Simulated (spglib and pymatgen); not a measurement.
Space group I4/m (No. 87); a = b = 13.520 Å, c = 5.659 Å, α = β = γ = 90.00°

```tsv
atom	site	symmetry	x	y	z
Ba	8h	m..	0.4679	0.1474	0.0000
Ba	2a	4/m..	0.0000	0.0000	0.0000
Yb	8h	m..	0.1699	0.2505	0.0000
Yb	8h	m..	0.1391	0.0927	0.5000
Ni	8h	m..	0.2433	0.0414	0.0000
O	2b	4/m..	0.0000	0.0000	0.5000
O	8h	m..	0.0252	0.3613	0.0000
O	16i	1	0.2676	0.1373	0.2294
O	16i	1	0.0402	0.1853	0.2330
```

Task: List the strongest reflections for Cu Kα radiation (λ = 1.54184 Å).

Result: Simulated powder pattern, Cu Kα, λ = 1.54184 Å (kinematic, ideal powder, no thermal factors, no anomalous dispersion; the 30 strongest lines at most, above 1 %, up to 2θ = 90°):

| 2θ (°) | d (Å) | I/Imax (%) | hkl |
|---|---|---|---|
| 9.25 | 9.560 | 14 | (110) |
| 13.10 | 6.760 | 5.1 | (200) |
| 21.51 | 4.132 | 4.9 | (211)+(121) |
| 28.00 | 3.187 | 7.7 | (330) |
| 28.56 | 3.126 | 39 | (231)+(321) |
| 29.55 | 3.023 | 15 | (240)+(420) |
| 31.53 | 2.837 | 100 | (411)+(141) |
| 31.62 | 2.829 | 42 | (002) |
| 33.81 | 2.652 | 8.6 | (150)+(510) |
| 36.84 | 2.440 | 44 | (431)+(501) |
| 38.84 | 2.319 | 14 | (350)+(530) |
| 42.28 | 2.138 | 5.0 | (620)+(260) |
| 42.74 | 2.116 | 10 | (332) |
| 43.82 | 2.066 | 18 | (242)+(422) |
| 46.96 | 1.935 | 19 | (152)+(512) |
| 47.56 | 1.912 | 11 | (710)+(170) |
| 48.56 | 1.875 | 10 | (640)+(460) |
| 50.92 | 1.793 | 11 | (352)+(532) |
| 54.45 | 1.685 | 7.2 | (233)+(323) |
| 56.26 | 1.635 | 19 | (413)+(143) |
| 57.30 | 1.608 | 7.4 | (741)+(811) |
| 58.24 | 1.584 | 11 | (712)+(172) |
| 58.75 | 1.572 | 5.0 | (570)+(750) |
| 59.11 | 1.563 | 7.4 | (642)+(462) |
| 59.78 | 1.547 | 10 | (433)+(503) |
| 60.78 | 1.524 | 7.7 | (381)+(831) |
| 65.78 | 1.420 | 7.5 | (921)+(671) |
| 66.04 | 1.415 | 7.3 | (004) |
| 68.26 | 1.374 | 5.2 | (572)+(752) |
| 75.28 | 1.262 | 5.5 | (3 10 1)+(10 3 1) |

Structure: Materials Project mp-541580, relaxed with DFT. By spglib and pymatgen, symprec 0.01 Å.
